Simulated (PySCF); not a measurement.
Gas-phase reaction: InH2Cl + H2 ⇌ InH3 + HCl

Computed with PySCF (xtb for GFN2) and rigid-rotor harmonic-oscillator thermochemistry at 1 bar. † marks an energy on the PBE0/def2-TZVP geometry and frequencies; other levels use their own. MP2 and CCSD(T) freeze the core. All species are closed-shell singlets. In: scalar-relativistic def2 core potential, no spin-orbit coupling. InH2Cl, InH3: computed as isolated molecules; such fragments, hydroxides, amides, oligomers or adducts are transient or little studied in the gas. MP2 isn't extrapolated to the basis-set limit. CCSD(T) isn't extrapolated to the basis-set limit.

| level | ΔH°(298 K), kJ |
|---|---|
| BLYP/def2-TZVP† | 116 |
| CCSD(T)/def2-SVP† | 105 |
| GFN2-xTB | ? |
| HF/def2-TZVP† | 113 |
| M06-2X/def2-TZVP† | 134 |
| MP2/def2-SVP† | ? |
| PBE/def2-TZVP† | ? |
| PBE0/def2-TZVP | ? |
| ωB97M-V/def2-TZVP† | 114 |

Task: Complete the blanks.

Result: 
- GFN2-xTB, ΔH°(298 K), kJ: 127
- MP2/def2-SVP†, ΔH°(298 K), kJ: 113
- PBE/def2-TZVP†, ΔH°(298 K), kJ: 114
- PBE0/def2-TZVP, ΔH°(298 K), kJ: 112
